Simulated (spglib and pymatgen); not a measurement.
**SnS structure problem**

```cif
data_S4Sn4
_chemical_formula_sum 'Sn4 S4'
_space_group_name_H-M_alt 'Aem2'
_space_group_IT_number 39
_space_group_name_Hall 'A 2 -2b'
_cell_length_a 11.01514
_cell_length_b 5.78260
_cell_length_c 5.87995
_cell_angle_alpha 90.000
_cell_angle_beta 90.000
_cell_angle_gamma 90.000
loop_
_atom_site_label
_atom_site_type_symbol
_atom_site_symmetry_multiplicity
_atom_site_Wyckoff_symbol
_atom_site_fract_x
_atom_site_fract_y
_atom_site_fract_z
_atom_site_occupancy
Sn1 Sn 4 c 0.13313 0.25000 0.98732 1
S1 S 4 c 0.09774 0.25000 0.53668 1
```

Q: Which lines does a powder of this crystal give with neutron radiation (λ = 1.5401 Å)?

A: Simulated powder pattern, neutron, λ = 1.5401 Å (kinematic, ideal powder, no thermal factors, coherent scattering alone; the 30 strongest lines at most, above 1 %, up to 2θ = 90°):

```csv
2θ (°),d (Å),I/Imax (%),hkl
8.02,11.015,100,(100)
23.01,3.861,11,(111)
24.21,3.672,9.0,(300)
26.98,3.301,12,(211)
30.37,2.940,13,(002)
30.89,2.891,14,(020)
31.46,2.841,13,(102)
31.97,2.797,13,(120)
32.48,2.754,11,(400)
39.21,2.295,7.0,(302)
39.63,2.272,7.1,(320)
43.87,2.061,14,(022)
44.67,2.026,13,(122)
45.06,2.010,11,(402)
45.43,1.994,12,(420)
46.70,1.943,9.9,(511)
50.73,1.798,8.9,(322)
51.92,1.759,6.9,(213)
55.63,1.650,15,(422)
61.54,1.505,6.7,(522)
65.70,1.420,5.6,(513)
66.29,1.408,5.7,(531)
72.82,1.297,6.2,(042)
73.41,1.288,6.2,(142)
73.97,1.280,5.5,(440)
81.20,1.183,7.3,(424)
82.01,1.174,9.1,(442)
82.04,1.173,8.6,(911)
84.53,1.145,5.3,(822)
86.11,1.128,6.1,(215)
```

Coordinates from mp-8781 of the Materials Project (computed, not measured). Analysis: spglib and pymatgen, 0.01 Å.
